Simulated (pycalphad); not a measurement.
Source of the numbers: pycalphad with the COST 507 light-alloy database (1999); pressure 1 atm. The database dates from 1999; later assessments differ in places, in temperatures and in the compounds included. Amounts are mole fractions of atoms.

Question: Give the equilibrium state of Sn-55.7Al (at.%) at 575 K.

Answer: 
```
T = 575.00 K, P = 101325 Pa, N = 1 mol of atoms
G = -25319 J/mol, H = 11224 J/mol, S = 63.55 J/(mol K)  (SER reference)
chemical potentials (J/mol): Sn -33464, Al -18841
phase             fraction      x(Sn)      x(Al)
FCC_A1              0.5359   0.000144     0.9999
LIQUID              0.4641     0.9543     0.0457
```

Question: Give the equilibrium state of Sn-55.7Al (at.%) at 425 K.

Answer: fcc, fraction 0.555, with >99.99 Al at.%; bct (Sn), fraction 0.445, with 0.34 Al at.%.

FCC_A1 is fcc.
